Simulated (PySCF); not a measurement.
Gas-phase reaction: 3 InI + 6 Cl ⇌ InI₃ + 2 InCl₃

Method: PySCF energies plus ideal-gas RRHO corrections (1 bar). † marks an energy on the PBE0/def2-TZVP geometry and frequencies. MP2 and CCSD(T) freeze the core. Open shells (unrestricted): Cl (multiplicity 2, electronic degeneracy 6); the rest are closed-shell singlets. Spin-orbit splitting is ignored; it lowers the true energy and changes the entropy of Cl. B3LYP is the form with VWN-RPA correlation. I, In: scalar-relativistic def2 core potential, no spin-orbit coupling. MP2 isn't extrapolated to the basis-set limit; its ΔH°(298 K) is -1628.3 kJ in def2-SVP and -1693.3 kJ in def2-TZVPP. CCSD(T) isn't extrapolated to the basis-set limit; its ΔH°(298 K) is -1511.5 kJ in def2-SVP and -1601.5 kJ in def2-TZVPP. The harmonic model lacks anharmonicity and excited electronic states, which grow with temperature; levels with a mode under 35 cm⁻¹ are left out. Soft modes under 120 cm⁻¹ make the harmonic entropy rough for InI₃, InCl₃.

ΔH° and ΔS° at 298 K: B3LYP/def2-TZVP† -1495 kJ, -731 J/K; CCSD(T)/def2-SVP† -1512 kJ, -731 J/K; M06-2X/def2-TZVP† -1702 kJ, -731 J/K; MP2/def2-SVP† -1628 kJ, -731 J/K.

Question: With the heat capacities included, give log10 K (1 bar) at 800, 1200, 1600, 1800, 2500 K from B3LYP/def2-TZVP†, CCSD(T)/def2-SVP†, M06-2X/def2-TZVP†, MP2/def2-SVP†.

Answer: 
```tsv
T (K)	B3LYP/def2-TZVP†	CCSD(T)/def2-SVP†	M06-2X/def2-TZVP†	MP2/def2-SVP†
800	59.5	60.6	73.0	68.2
1200	27.1	27.8	36.1	32.9
1600	10.9	11.5	17.7	15.3
1800	5.5	6.0	11.5	9.4
2500	-6.4	-6.1	-2.1	-3.7
```
